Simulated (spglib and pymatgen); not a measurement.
```cif
data_Ni4P8Rb8
_chemical_formula_sum 'Rb8 Ni4 P8'
_space_group_name_H-M_alt 'Cmcm'
_space_group_IT_number 63
_space_group_name_Hall '-C 2c 2'
_cell_length_a 6.67052
_cell_length_b 14.05742
_cell_length_c 5.73498
_cell_angle_alpha 90.000
_cell_angle_beta 90.000
_cell_angle_gamma 90.000
loop_
_atom_site_label
_atom_site_type_symbol
_atom_site_symmetry_multiplicity
_atom_site_Wyckoff_symbol
_atom_site_fract_x
_atom_site_fract_y
_atom_site_fract_z
_atom_site_occupancy
Rb1 Rb 4 c 0.00000 0.21254 0.75000 1
Rb2 Rb 4 c 0.00000 0.41294 0.25000 1
Ni1 Ni 4 a 0.00000 0.00000 0.00000 1
P1 P 8 g 0.16230 0.09484 0.25000 1
```

Question: What layers does a cut along (110) meet, and what is the surface unit cell?

Answer: Surface mesh 5.735 Å × 7.780 Å, angle 90.0°, area 44.62 Å². The stacking repeats (up to a lateral shift) every 6.026 Å. Layers (atoms within 0.1 Å grouped), per mesh:

| layer | height (Å) | atoms | gap to next (Å) |
|---|---|---|---|
| 1 | 0.00 | Rb | 0.94 |
| 2 | 0.94 | P | 0.27 |
| 3 | 1.21 | Rb | 0.87 |
| 4 | 2.08 | P | 0.41 |
| 5 | 2.49 | Ni2 | 0.41 |
| 6 | 2.90 | P | 0.87 |
| 7 | 3.77 | Rb | 0.27 |
| 8 | 4.04 | P | 0.94 |
| 9 | 4.98 | Rb | 1.05 |

Coordinates from mp-1205511 of the Materials Project (computed, not measured). Analysis: spglib and pymatgen, 0.01 Å.
